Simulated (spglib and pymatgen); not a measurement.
```cif
data_Bi8Mo4O24
_chemical_formula_sum 'Bi8 Mo4 O24'
_space_group_name_H-M_alt 'Cmce'
_space_group_IT_number 64
_space_group_name_Hall '-C 2ac 2'
_cell_length_a 5.44660
_cell_length_b 16.89933
_cell_length_c 5.46402
_cell_angle_alpha 90.000
_cell_angle_beta 90.000
_cell_angle_gamma 90.000
loop_
_space_group_symop_operation_xyz
  'x, y, z'
  '-x, -y, -z'
  '-x+1/2, -y, z+1/2'
  'x+1/2, y, -z+1/2'
  'x, -y, -z'
  '-x, y, z'
  '-x+1/2, y, -z+1/2'
  'x+1/2, -y, z+1/2'
  'x+1/2, y+1/2, z'
  '-x+1/2, -y+1/2, -z'
  '-x, -y+1/2, z+1/2'
  'x, y+1/2, -z+1/2'
  'x+1/2, -y+1/2, -z'
  '-x+1/2, y+1/2, z'
  '-x, y+1/2, -z+1/2'
  'x, -y+1/2, z+1/2'
loop_
_atom_site_label
_atom_site_type_symbol
_atom_site_symmetry_multiplicity
_atom_site_Wyckoff_symbol
_atom_site_fract_x
_atom_site_fract_y
_atom_site_fract_z
_atom_site_occupancy
Bi1 Bi 8 f 0.00000 0.17338 0.47534 1
Mo1 Mo 4 a 0.00000 0.00000 0.00000 1
O1 O 8 f 0.00000 0.10972 0.08088 1
O2 O 8 e 0.25000 0.25114 0.25000 1
O3 O 8 e 0.25000 0.47976 0.25000 1
```

Problem. Decompose the zone-centre vibrations into irreducible representations and say which are IR or Raman active.

Solution. Point group mmm, 18 atoms in the primitive cell, 54 modes. Γ = 6Ag + 6B1g + 4B2g + 8B3g + 5Au + 10B1u + 8B2u + 7B3u. Acoustic: B1u + B2u + B3u. IR active: 9B1u + 7B2u + 6B3u. Raman active: 6Ag + 6B1g + 4B2g + 8B3g. Silent: 5Au. (Labels as in phonopy's character tables, standard setting.)

Problem. Can this crystal be polar, piezoelectric or chiral, and how many independent tensor components has it?

Solution. 
```
Property                                                                               Result
------------------------  -------------------------------------------------------------------
Point group                                                                               mmm
Centre of inversion                                                                       yes
Chiral (Sohncke) group                                                                     no
Spontaneous polarisation                                                            forbidden
Dielectric tensor                                       3 independent; non-zero ε11, ε22, ε33
Piezoelectric tensor                                                                 all zero
Elastic tensor            9 independent; non-zero C11, C12, C13, C22, C23, C33, C44, C55, C66
```

(Cartesian frame: a along x, b in the xy plane; Voigt indices.)

Structure: Materials Project mp-555658, relaxed with DFT. By spglib and pymatgen, symprec 0.01 Å.
